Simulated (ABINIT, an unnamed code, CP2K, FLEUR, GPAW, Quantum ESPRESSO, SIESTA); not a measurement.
## One structure in several programs: Y₂Al₃Si₂ (P1, 7 atoms in the cell)

Self-consistent single point.

```yaml
crystal:
  lattice:
    - [5.07840, -2.02025, 0.00000]
    - [5.07840, 2.02025, 0.00000]
    - [-1.27776, 0.00000, 6.48250]
  atoms:
    - { symbol: Y, position: [0.38261, 0.37927, 0.67464] }
    - { symbol: Y, position: [0.62367, 0.61418, 0.32609] }
    - { symbol: Al, position: [0.68443, 0.70480, 0.87152] }
    - { symbol: Al, position: [0.30488, 0.30932, 0.13353] }
    - { symbol: Al, position: [0.99768, 0.00258, 0.99447] }
    - { symbol: Si, position: [0.91442, 0.90080, 0.36022] }
    - { symbol: Si, position: [0.09230, 0.08905, 0.63954] }
```

All programs got the same cell, k-point mesh and kind of occupations (in the unnamed code's words: kpoints.mp_grid.grid = 5 5 3; scf.occupations.method = gaussian; scf.occupations.width = 0.1 eV); potentials, basis and cutoffs are each program's usual ones.

| code | model | pressure (GPa) | largest force (eV/Å) | cutoff |
|---|---|---|---|---|
| CP2K | PBEsol, GPW, DZVP-MOLOPT-PBE-GTH basis, GTH-PBE potentials (POTENTIAL_UZH) | -0.50 | 0.398 | grid 500 Ry |
| unnamed code | PBEsol, PAW files made with PBE | -1.41 | 0.360 | 420 eV |
| ABINIT | PBEsol, norm-conserving pseudopotentials (PseudoDojo nc-sr-04 PBEsol standard) | -1.49 | 0.359 | 72 Ry |
| GPAW | PBEsol, GPAW PAW datasets PBEsol (made by gpaw-setup) | -1.39 | 0.376 | 550 eV |
| Quantum ESPRESSO | PBEsol, PseudoDojo standard norm-conserving (PBESOL) pseudopotentials | -1.48 | 0.359 | 75 Ry |
| FLEUR | PBEsol, all-electron FLAPW (FLEUR), scalar-relativistic valence | – | 0.366 | Kmax 4.1 1/bohr |
| SIESTA | GGA PBEsol, numerical atomic orbitals DZP, PseudoDojo PBEsol standard norm-conserving potentials (rewritten from UPF to PSML) | -1.60 | 0.425 | grid 350 Ry |

Size of the force on each atom (eV/Å): Sizes of forces hide their directions.

| code | Y1 | Y2 | Al3 | Al4 | Al5 | Si6 | Si7 |
|---|---|---|---|---|---|---|---|
| CP2K | 0.309 | 0.321 | 0.349 | 0.146 | 0.299 | 0.311 | 0.398 |
| unnamed code | 0.290 | 0.311 | 0.330 | 0.131 | 0.291 | 0.293 | 0.360 |
| ABINIT | 0.291 | 0.312 | 0.332 | 0.130 | 0.292 | 0.293 | 0.359 |
| GPAW | 0.293 | 0.311 | 0.330 | 0.132 | 0.292 | 0.304 | 0.376 |
| Quantum ESPRESSO | 0.291 | 0.312 | 0.332 | 0.130 | 0.292 | 0.293 | 0.359 |
| FLEUR | 0.291 | 0.310 | 0.331 | 0.131 | 0.292 | 0.298 | 0.366 |
| SIESTA | 0.313 | 0.340 | 0.338 | 0.128 | 0.297 | 0.341 | 0.425 |

A dash marks a value that a program does not give, or that is left out as unsure.

The spread over the programs that give each value: pressure within 1.10 GPa; largest force within 0.066 eV/Å.

The starting cell comes from a database of computed structures (which also holds hypothetical and non-ambient phases and stackings), without a prior relaxation at this level. Its atoms were displaced at random from the sites of space group no. 12.

Q: Why do the programs differ, and what cannot be compared?

A: Differences of this kind can come from the potentials, where these differ, and from what each basis and cutoff leave unconverged. The zero of total energies and Fermi levels follows the potentials and each program's conventions, so they are not compared here. CP2K and SIESTA use small atom-centred bases, whose incompleteness enters pressures, forces and empty levels differently from a plane-wave cutoff. FLEUR treats all electrons, but the usual bases taken here (sphere radii, linearisation, local orbitals, empty states) were not tested for convergence, so the values are no reference for the others. The unnamed code's pressure is given at a fixed set of plane waves, as the other plane-wave codes print theirs.

The unnamed code is a program for electronic structure.

Keys are those of the unnamed code.
